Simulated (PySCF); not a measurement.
Gas-phase reaction: 4 SiH₂Cl + 2 HCl + SiCl₄ → 5 SiH₂Cl₂

Method: PySCF energies (xtb for GFN2) plus ideal-gas RRHO corrections (1 bar). † marks an energy on the PBE0/def2-TZVP geometry and frequencies; other levels use their own. MP2 and CCSD(T) freeze the core. 6-31G* has spherical d functions here. Open shells (unrestricted): SiH₂Cl (multiplicity 2); the rest are closed-shell singlets. GFN2 has no spin-polarisation term. SiH₂Cl: computed as isolated molecules; such fragments, hydroxides, amides, oligomers or adducts are transient or little studied in the gas. MP2 isn't extrapolated to the basis-set limit. CCSD(T) isn't extrapolated to the basis-set limit.

```tsv
level	ΔH°(298 K), kJ
CCSD(T)/def2-SVP†	-784
GFN2-xTB	…
HF/6-31G*	-719
MP2/def2-SVP†	…
PBE/def2-TZVP†	-770
```

Question: Complete the blanks.

Answer: 
- GFN2-xTB, ΔH°(298 K), kJ: -992
- MP2/def2-SVP†, ΔH°(298 K), kJ: -801
